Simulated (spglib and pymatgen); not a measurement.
Hg3SO6: trigonal, a = 7.1096 Å, b = 7.1096 Å, c = 10.1331 Å, α = 90.00°, β = 90.00°, γ = 120.00°.

Question: Give the spacings of the planes (213) and (233) and the angle between them.

Answer: d(213) = 1.916 Å, d(233) = 1.303 Å, angle between normals 19.3°; both lie in the zone [-3 0 2].

Question: Give the spacings of the planes (3 2 -1) and (122) and the angle between them.

Answer: d(3 2 -1) = 1.399 Å, d(122) = 2.115 Å, angle between normals 36.8°; both lie in the zone [6 -7 4].

Question: Give the spacings of the planes (-1 3 -2) and (-2 1 2) and the angle between them.

Answer: d(-1 3 -2) = 2.115 Å, d(-2 1 2) = 2.910 Å, angle between normals 89.8°; both lie in the zone [865].

Structure: Materials Project mp-560316, relaxed with DFT. By spglib and pymatgen, symprec 0.01 Å.
